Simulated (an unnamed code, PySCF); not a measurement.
The pair A = AsH3 (SMILES [AsH3]) (first 4 atoms), B = CH5N (SMILES CN); geometry from B3LYP-D3(BJ)/def2-TZVP.
(charge 0, multiplicity 1):
```
atom    x (Å)    y (Å)    z (Å)
----  -------  -------  -------
As     0.0131   0.1216   0.5742
H      0.4727   0.2181  -0.8878
H     -0.0263  -1.3983   0.5202
H      1.4470   0.1416   1.0833
C      0.4459   0.5803   4.2247
N     -0.1033  -0.6433   3.6424
H     -0.0310   1.4425   3.7564
H      1.5115   0.6375   3.9982
H      0.3239   0.6707   5.3117
H     -1.0971  -0.7164   3.8223
H      0.3352  -1.4653   4.0392
```

Frozen-core correlation. Filled d and f shells under p-block atoms count as core. CBS(a, b) extrapolates the correlation energy as X⁻³ and adds the Hartree–Fock energy of set b. MP2 and its Hartree–Fock in aug-cc-pVTZ are density fitted.

The values were computed with the unnamed code with Gaussian orbitals; PySCF for the dispersion terms. Each number belongs to the level named beside it.

The monomers are drawn apart, rigid, along the line of their centres of mass. Counterpoise-corrected interaction energies (kcal/mol):

```tsv
level	R = 4.666 Å	R = 5.932 Å
PBE/def2-TZVPPD	-0.6135	-0.1411
PBE-D3(BJ)/def2-TZVPPD	-1.0232	-0.2477
wB97M-V/def2-TZVPPD	-0.8807	-0.2247
MP2/CBS(aug-cc-pVDZ, aug-cc-pVTZ) + ΔCCSD(T)/aug-cc-pVDZ	-0.8976	-0.2283
```

Q: R is the distance of the centres of mass. Find the local exponent m of E ∝ R⁻ᵐ between the two points.

A: 
m = ln(E₁/E₂)/ln(R₂/R₁): PBE/def2-TZVPPD 6.1; PBE-D3(BJ)/def2-TZVPPD 5.9; wB97M-V/def2-TZVPPD 5.7; MP2/CBS(aug-cc-pVDZ, aug-cc-pVTZ) + ΔCCSD(T)/aug-cc-pVDZ 5.7. For scale, two fixed dipoles give m = 3, dipole and quadrupole 4, quadrupoles 5, and dispersion or dipole-induced dipole 6 at long range; at these distances several terms mix, and what is left of overlap and damping shifts m, so it need not match one of them.
